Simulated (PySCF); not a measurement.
Gas-phase reaction: 2 Si(OH)4 → Si2O(OH)6 + H + OH

Computed with PySCF and rigid-rotor harmonic-oscillator thermochemistry at 1 bar. † marks an energy on the PBE0/def2-TZVP geometry and frequencies. Open shells (unrestricted): H (multiplicity 2), OH (multiplicity 2); the rest are closed-shell singlets. Spin-orbit splitting is ignored; it lowers the true energy and changes the entropy of OH. Si2O(OH)6: computed as isolated molecules; such fragments, hydroxides, amides, oligomers or adducts are transient or little studied in the gas.

ωB97X-V/def2-TZVP† gives ΔH°(298 K) = 455 kJ.

Task: What do r2SCAN/def2-TZVP†, HF/def2-TZVP†, BLYP/def2-TZVP† give?

Result: r2SCAN/def2-TZVP†: 452 kJ; HF/def2-TZVP†: 317 kJ; BLYP/def2-TZVP†: 468 kJ. For scale, ΔH°(298 K) is 455 kJ at this level, 460 kJ at ωB97M-V/def2-TZVP†, and runs from 288 to 601 kJ over the 18 levels computed.
